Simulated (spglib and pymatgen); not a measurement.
The cell below is in an arbitrary setting: basis, origin, orientation and order of atoms are not standard.

```
HoCoNi
1.0
   -4.82088     0.00000     7.32896
   -2.41044    -2.53233     3.66448
    2.41044     2.53233     3.66448
Co Ho Ni
2 2 2
Direct
  0.86358   0.36875   0.89362
  0.36358   0.86875   0.39362
  0.61358   0.98959   0.51446
  0.11358   0.74791   0.27278
  0.86358   0.86875   0.89362
  0.36358   0.86875   0.89362
```

### Question
Determine the space group and list the independent atoms.

### Answer
Orthorhombic, point group mmm, Pearson symbol oI12; the primitive cell holds 6 atoms. Sites, in one of the equivalent choices of origin:

Space group Imma (No. 74); a = 4.8209 Å, b = 5.0647 Å, c = 7.3290 Å, α = β = γ = 90.00°

```
atom  site  symmetry       x       y       z
----  ----  --------  ------  ------  ------
Ho      4e       mm2  0.0000  0.2500  0.1208
Co      4d     .2/m.  0.2500  0.2500  0.7500
Ni      4b     2/m..  0.0000  0.0000  0.5000
```

Structure: Materials Project mp-1223910, relaxed with DFT. By spglib and pymatgen, symprec 0.01 Å.
